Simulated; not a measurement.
Pulling on the Al1–F2 bond in AlF (multiplicity 1 held). Energies count from the point at 1.672 Å.


```csv
level,energy at R = 6.686 Å (eV),minus FCI/6-31G,cost
U-HF/6-31G,4.292,-1.369,-
U-MP2/6-31G,5.863,0.202,-
U-SCS-MP2/6-31G,5.756,0.096,-
U-CCSD/6-31G,5.601,-0.060,-
U-CCSD(T)/6-31G,5.650,-0.011,×1
"CASSCF(10,8)/6-31G",5.869,0.208,-
"SC-NEVPT2 on CASSCF(10,8)/6-31G",5.601,-0.060,-
"FIC-NEVPT4(SD) on CASSCF(10,8)/6-31G",5.520,-0.141,-
"FIC-MRCISD on CASSCF(10,8)/6-31G",5.585,-0.076,-
"FIC-MRCISD+Q on CASSCF(10,8)/6-31G",5.544,-0.117,-
FCI/6-31G,5.661,0.000,×40
```

 Full CI is exact for the correlated electrons in its own basis alone.

The rows run from 4.292 (U-HF/6-31G) to 5.869 eV (CASSCF(10,8)/6-31G).

Unrestricted levels (U-) break spin symmetry where that is lower. Active spaces are followed from rest. Full CI gives the lowest state of the spin. Curves can end on different states.

Cores are frozen in the correlated methods.

Doubts at one or more of the structures used: a spin-contaminated determinant (U-HF/6-31G, U-MP2/6-31G, U-SCS-MP2/6-31G, U-CCSD/6-31G, U-CCSD(T)/6-31G).

Codes used: unnamed code (Gaussian orbitals). Each number belongs to the level named beside it.

Costs are rough ratios of core time to U-CCSD(T)/6-31G (about 4 s over the structures, on one shared machine); a dash marks a level with no comparable run of its own.

The program is a first-principles code.
